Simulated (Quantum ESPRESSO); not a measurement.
K$_{2}$RbBiCl$_{6}$, space group Fm-3m (No. 225):

```yaml
crystal:
  lattice:
    - [0.00000, 5.81151, 5.81151]
    - [5.81151, 0.00000, 5.81151]
    - [5.81151, 5.81151, 0.00000]
  atoms:
    - { symbol: K, position: [0.75000, 0.75000, 0.75000] }
    - { symbol: K, position: [0.25000, 0.25000, 0.25000] }
    - { symbol: Rb, position: [0.50000, 0.50000, 0.50000] }
    - { symbol: Bi, position: [0.00000, 0.00000, 0.00000] }
    - { symbol: Cl, position: [0.76660, 0.23340, 0.23340] }
    - { symbol: Cl, position: [0.23340, 0.76660, 0.76660] }
    - { symbol: Cl, position: [0.23340, 0.76660, 0.23340] }
    - { symbol: Cl, position: [0.76660, 0.23340, 0.76660] }
    - { symbol: Cl, position: [0.23340, 0.23340, 0.76660] }
    - { symbol: Cl, position: [0.76660, 0.76660, 0.23340] }
```
Geometry: a computed entry of the Materials Project; it was not checked against measured cells. It is K2RbBiCl6 in Fm-3m; whether this form has been observed was not checked. Stability against distortions was not tested.

| site | Wyckoff letter | site symmetry |
|---|---|---|
| K | c | -43m |
| Rb | b | m-3m |
| Bi | a | m-3m |
| Cl | e | 4mm |

Cores are frozen. Against all-electron runs on small test molecules, this scheme's |Vzz| missed by −3 to −9 % on Cl.

Task: Where does symmetry force the field gradient to vanish or to be axial, and what does the PAW reconstruction of the field gradient on a scalar-relativistic PBE ground state (a modified build of Quantum ESPRESSO, JTH datasets) give?

Result: 
```json
[
 {"site": "K", "by symmetry": "vanishes (cubic site)", "Vzz (a.u.)": "0", "η_Q": "–"},
 {"site": "Rb", "by symmetry": "vanishes (cubic site)", "Vzz (a.u.)": "0", "η_Q": "–"},
 {"site": "Bi", "by symmetry": "vanishes (cubic site)", "Vzz (a.u.)": "0", "η_Q": "–"},
 {"site": "Cl", "by symmetry": "axial, η = 0 (an axis of order 3 or more)", "Vzz (a.u.)": "0.832", "η_Q": "0.00"}
]
```
